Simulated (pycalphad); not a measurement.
Computed with pycalphad from the COST 507 light-alloy database (1999), at 1 atm. These are 1990s assessments: newer ones move some temperatures and phases. Amounts are mole fractions of atoms.

### Question
Give the equilibrium state of Cu-41.08Mg (at.%) at 550 K.

### Answer
LAVES_C15, fraction 0.775, with 33.7 Mg at.%; CUMG2, fraction 0.225, with 66.7 Mg at.%.

### Question
Give the equilibrium state of Cu-41.08Mg (at.%) at 950 K.

### Answer
```
T = 950.00 K, P = 101325 Pa, N = 1 mol of atoms
G = -54922 J/mol, H = 12365 J/mol, S = 70.83 J/(mol K)  (SER reference)
chemical potentials (J/mol): Cu -55211, Mg -54507
phase             fraction      x(Cu)      x(Mg)
LAVES_C15           0.6027     0.6535     0.3465
LIQUID              0.3973     0.4917     0.5083
```

Database names, with the compositions (at.%) that they take in these runs: LAVES_C15: Cu 65-67 Mg 33-35; CUMG2: Mg 67 Cu 33.
